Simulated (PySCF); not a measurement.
Mg(GeH3)(OSiH3) (GeH6MgOSi), SMILES [SiH3][O][Mg][GeH3].

Coordinates come from a B3LYP-D3(BJ)/def2-SVP optimisation. The structure was generated by enumeration; whether it is a known compound was not checked. The values are those of a single conformer.

The numbers are results of PySCF with CAM-B3LYP/def2-TZVP, not measurements.

The total energy is -2645.64057 hartree and the point group comes out as C3. The highest occupied level is -8.72 eV and the lowest empty level is -0.54 eV. The orbital gap is 8.18 eV, the dipole moment is 0.91 D and the quadrupole, principal values (traceless, Buckingham form, about the centre of nuclear charge) is -18.32, 9.16, 9.16 D·Å. The mean static polarisability comes out as 90.7 bohr³ (13.44 Å³) and the polarisability, principal values is 78.4, 78.4, 115.1 bohr³.
